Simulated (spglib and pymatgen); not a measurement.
## GdFe4B structure problem

```cif
data_B2Fe8Gd2
_chemical_formula_sum 'Gd2 Fe8 B2'
_space_group_name_H-M_alt 'P6/mmm'
_space_group_IT_number 191
_space_group_name_Hall '-P 6 2'
_cell_length_a 5.09892
_cell_length_b 5.09892
_cell_length_c 7.03884
_cell_angle_alpha 90.000
_cell_angle_beta 90.000
_cell_angle_gamma 120.000
loop_
_atom_site_label
_atom_site_type_symbol
_atom_site_symmetry_multiplicity
_atom_site_Wyckoff_symbol
_atom_site_fract_x
_atom_site_fract_y
_atom_site_fract_z
_atom_site_occupancy
Gd1 Gd 1 a 0.00000 0.00000 0.00000 1
Gd2 Gd 1 b 0.00000 0.00000 0.50000 1
Fe1 Fe 2 c 0.33333 0.66667 0.00000 1
Fe2 Fe 6 i 0.50000 0.50000 0.28518 1
B1 B 2 d 0.33333 0.66667 0.50000 1
```

**Question.** List the strongest reflections for Ag Kα radiation (λ = 0.560885 Å).

**Answer.** Simulated powder pattern, Ag Kα, λ = 0.560885 Å (kinematic, ideal powder, no thermal factors, no anomalous dispersion; the 30 strongest lines at most, above 1 %, up to 2θ = 30°):

| 2θ (°) | d (Å) | I/Imax (%) | hkl |
|---|---|---|---|
| 7.28 | 4.416 | 14 | (1 0 -1 0) |
| 9.14 | 3.519 | 3.1 | (0002) |
| 11.70 | 2.752 | 87 | (1 0 -1 2) |
| 12.63 | 2.549 | 31 | (1 1 -2 0) |
| 13.44 | 2.397 | 8.2 | (1 1 -2 1) |
| 13.73 | 2.346 | 8.0 | (0003) |
| 14.59 | 2.208 | 71 | (2 0 -2 0) |
| 15.30 | 2.107 | 5.8 | (2 0 -2 1) |
| 15.56 | 2.072 | 5.1 | (1 0 -1 3) |
| 15.61 | 2.065 | 100 | (1 1 -2 2) |
| 18.34 | 1.760 | 15 | (0004) |
| 19.35 | 1.669 | 3.3 | (2 1 -3 0) |
| 19.76 | 1.635 | 5.4 | (1 0 -1 4) |
| 20.09 | 1.608 | 4.1 | (2 0 -2 3) |
| 21.43 | 1.508 | 33 | (2 1 -3 2) |
| 21.97 | 1.472 | 6.7 | (3 0 -3 0) |
| 22.33 | 1.448 | 16 | (1 1 -2 4) |
| 22.45 | 1.441 | 1.8 | (3 0 -3 1) |
| 23.52 | 1.376 | 22 | (2 0 -2 4) |
| 23.80 | 1.360 | 2.6 | (2 1 -3 3) |
| 23.84 | 1.358 | 28 | (3 0 -3 2) |
| 25.42 | 1.275 | 23 | (2 2 -4 0) |
| 26.31 | 1.232 | 2.6 | (1 1 -2 5) |
| 26.78 | 1.211 | 4.7 | (2 1 -3 4) |
| 27.33 | 1.187 | 7.0 | (2 0 -2 5) |
| 28.06 | 1.157 | 14 | (3 1 -4 2) |
| 28.64 | 1.134 | 4.3 | (1 0 -1 6) |
| 28.76 | 1.129 | 7.2 | (3 0 -3 4) |
| 29.00 | 1.120 | 4.3 | (2 2 -4 3) |
| 29.43 | 1.104 | 8.1 | (4 0 -4 0) |

The structure is the DFT-relaxed one (GGA, GGA+U or r2SCAN) of Materials Project entry mp-1102349. Analysis: spglib and pymatgen, 0.01 Å.
